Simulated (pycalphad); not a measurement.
All values are pycalphad results on the COST 507 light-alloy database (1999) (1 atm), not direct measurements. These are 1990s assessments: newer ones move some temperatures and phases. Amounts are mole fractions of atoms.

### Question
Compare equilibrium and Scheil-Gulliver solidification of Al-0.32Zn-12.51Sn (at.%).

### Answer
Both start at the liquidus, 881 K. In full equilibrium the last liquid goes at 500 K (range 381 K), and at 480 K the alloy holds FCC_A1 + BCT_A5. With no diffusion in the solid (Scheil-Gulliver, steps of 2 K) the liquid lasts to an invariant point at 471 K (range 410 K), where the last 0.01 of it freezes; the solid then holds FCC_A1 0.87, BCT_A5 0.12, HCP_ZN under 0.01.

```
last step ahead of the change, T (K)  liquid left there  liquid composition there (at.%)   solids forming below it
------------------------------------  -----------------  -------------------------------  ------------------------
881                                                1.00                 0.32 Zn, 12.5 Sn                    FCC_A1
499                                                0.13                  1.4 Zn, 96.8 Sn           BCT_A5 + FCC_A1
471                                                0.01                 13.4 Zn, 85.4 Sn  BCT_A5 + FCC_A1 + HCP_ZN
```
Solids once formed stay as they are in this model, so peritectic reactions do not proceed; the changes are located to one step.

FCC_A1 is fcc; HCP_ZN is hcp (Zn); BCT_A5 is bct (Sn).
